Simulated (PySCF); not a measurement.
Gas-phase reaction: SeF4 + 2 NO2 = SeO2 + 4 F + 2 NO

Energies from PySCF, thermal terms from the rigid-rotor harmonic-oscillator model, ideal gas at 1 bar. † marks an energy on the PBE0/def2-TZVP geometry and frequencies; other levels use their own. CCSD(T) freezes the core. 6-31G* has spherical d functions here. Open shells (unrestricted): NO2 (multiplicity 2), F (multiplicity 2, electronic degeneracy 6), NO (multiplicity 2, electronic degeneracy 4); the rest are closed-shell singlets. Spin-orbit splitting is ignored; it lowers the true energy and changes the entropy of F, NO. B3LYP is the form with VWN-RPA correlation. Se: all electrons, no relativistic terms. CCSD(T) isn't extrapolated to the basis-set limit; its ΔH°(298 K) is 940.5 kJ in def2-SVP and 1026.9 kJ in def2-TZVPP. The harmonic model lacks anharmonicity and excited electronic states, which grow with temperature; levels with a mode under 35 cm⁻¹ are left out. Warning, large T1 diagnostic: SeO2 (CCSD(T)/def2-SVP†).

ΔH° and ΔS° at 298 K: B3LYP/def2-TZVP† 1123 kJ, 534 J/K; BLYP/def2-TZVP† 1203 kJ, 534 J/K; CCSD(T)/def2-SVP† 940 kJ, 534 J/K; HF/6-31G* 409 kJ, 539 J/K; HF/def2-TZVP† 422 kJ, 534 J/K; PBE/def2-SVP 1356 kJ, 529 J/K.

Problem. With the heat capacities included, give log10 K (1 bar) at 500, 600, 1000, 1200, 2500 K from B3LYP/def2-TZVP†, BLYP/def2-TZVP†, CCSD(T)/def2-SVP†, HF/6-31G*, HF/def2-TZVP†, PBE/def2-SVP.

Solution. 
| T (K) | B3LYP/def2-TZVP† | BLYP/def2-TZVP† | CCSD(T)/def2-SVP† | HF/6-31G* | HF/def2-TZVP† | PBE/def2-SVP |
|---|---|---|---|---|---|---|
| 500 | -89.3 | -97.7 | -70.2 | -14.4 | -16.1 | -113.9 |
| 600 | -69.7 | -76.7 | -53.8 | -7.2 | -8.7 | -90.2 |
| 1000 | -30.4 | -34.6 | -20.8 | 7.3 | 6.2 | -42.8 |
| 1200 | -20.6 | -24.1 | -12.6 | 10.9 | 9.9 | -31.0 |
| 2500 | 4.9 | 3.2 | 8.7 | 20.2 | 19.5 | -0.3 |
